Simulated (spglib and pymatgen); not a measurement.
Li$_{3}$CuF$_{6}$ in Pna2₁

```cif
data_Cu4F24Li12
_chemical_formula_sum 'Li12 Cu4 F24'
_space_group_name_H-M_alt 'Pna21'
_space_group_IT_number 33
_space_group_name_Hall 'P 2c -2n'
_cell_length_a 9.46378
_cell_length_b 8.26103
_cell_length_c 4.91435
_cell_angle_alpha 90.000
_cell_angle_beta 90.000
_cell_angle_gamma 90.000
loop_
_atom_site_label
_atom_site_type_symbol
_atom_site_symmetry_multiplicity
_atom_site_Wyckoff_symbol
_atom_site_fract_x
_atom_site_fract_y
_atom_site_fract_z
_atom_site_occupancy
Li1 Li 4 a 0.39510 0.05270 0.49470 1
Li2 Li 4 a 0.12470 0.13860 0.50630 1
Li3 Li 4 a 0.14880 0.94660 0.00290 1
Cu1 Cu 4 a 0.12860 0.76040 0.49970 1
F1 F 4 a 0.01160 0.91800 0.32430 1
F2 F 4 a 0.47730 0.25510 0.32500 1
F3 F 4 a 0.02340 0.59280 0.34330 1
F4 F 4 a 0.27070 0.43960 0.14690 1
F5 F 4 a 0.24020 0.76640 0.18270 1
F6 F 4 a 0.25210 0.11070 0.18130 1
```

Task: Do the factor-group analysis of the Γ-point phonons.

Result: Point group mm2, 40 atoms in the primitive cell, 120 modes. Γ = 30A1 + 30A2 + 30B1 + 30B2. Acoustic: A1 + B1 + B2. IR active: 29A1 + 29B1 + 29B2. Raman active: 29A1 + 30A2 + 29B1 + 29B2. Silent: none. (Labels as in phonopy's character tables, standard setting.)

Task: Can this crystal be polar, piezoelectric or chiral, and how many independent tensor components has it?

Result: 
| Property | Result |
|---|---|
| Point group | mm2 |
| Centre of inversion | no |
| Chiral (Sohncke) group | no |
| Spontaneous polarisation | allowed, components z |
| Dielectric tensor | 3 independent; non-zero ε11, ε22, ε33 |
| Piezoelectric tensor | 5 independent; non-zero d15, d24, d31, d32, d33 |
| Elastic tensor | 9 independent; non-zero C11, C12, C13, C22, C23, C33, C44, C55, C66 |

(Cartesian frame: a along x, b in the xy plane; Voigt indices.)

The structure is the DFT-relaxed one (GGA, GGA+U or r2SCAN) of Materials Project entry mp-759234. By spglib and pymatgen, symprec 0.01 Å.
